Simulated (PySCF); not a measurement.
Gas-phase reaction: 2 SnBr₄ + F₂ + 3 H₂ = 2 SnH₃F + 4 Br₂

Computed with PySCF and rigid-rotor harmonic-oscillator thermochemistry at 1 bar. † marks an energy on the PBE0/def2-TZVP geometry and frequencies. All species are closed-shell singlets. Sn: scalar-relativistic def2 core potential, no spin-orbit coupling. Br: all electrons, no relativistic terms. SnH₃F: computed as isolated molecules; such fragments, hydroxides, amides, oligomers or adducts are transient or little studied in the gas.

PBE0/def2-QZVP† gives ΔH°(298 K) = 426 kJ.

Task: What do BLYP/def2-TZVP†, PBE/def2-TZVP†, ωB97X-V/def2-TZVP† give?

Result: BLYP/def2-TZVP†: 381 kJ; PBE/def2-TZVP†: 424 kJ; ωB97X-V/def2-TZVP†: 451 kJ. For scale, ΔH°(298 K) is 426 kJ at this level, 451 kJ at ωB97M-V/def2-TZVP†, and runs from 319 to 557 kJ over the 17 levels computed.
